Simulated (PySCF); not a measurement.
Gas-phase reaction: BF3.H2O + BF + 2 BH3 ⇌ 4 BH2F + O

Energies from PySCF (xtb for GFN2), thermal terms from the rigid-rotor harmonic-oscillator model, ideal gas at 1 bar. † marks an energy on the PBE0/def2-TZVP geometry and frequencies; other levels use their own. MP2 freezes the core. 6-31G* has spherical d functions here. Open shells (unrestricted): O (multiplicity 3); the rest are closed-shell singlets. GFN2 has no spin-polarisation term. Spin-orbit splitting is ignored; it lowers the true energy and changes the entropy of O. B3LYP is the form with VWN-RPA correlation. Adducts (BF3.H2O) have no counterpoise correction, and HF, PBE, BLYP, B3LYP and PBE0 lack dispersion. BF3.H2O, BH2F: computed as isolated molecules; such fragments, hydroxides, amides, oligomers or adducts are transient or little studied in the gas. MP2 isn't extrapolated to the basis-set limit.

| level | ΔH°(298 K), kJ |
|---|---|
| B3LYP/6-31G* | [?] |
| GFN2-xTB | 462 |
| M06-2X/def2-TZVP† | 320 |
| MP2/def2-TZVPP† | [?] |
| PBE/def2-TZVP† | [?] |
| ωB97M-V/def2-TZVP† | 321 |
| ωB97X-V/def2-TZVP† | 301 |

Question: Complete the blanks.

Answer: 
- B3LYP/6-31G*, ΔH°(298 K), kJ: 248
- MP2/def2-TZVPP†, ΔH°(298 K), kJ: 330
- PBE/def2-TZVP†, ΔH°(298 K), kJ: 312
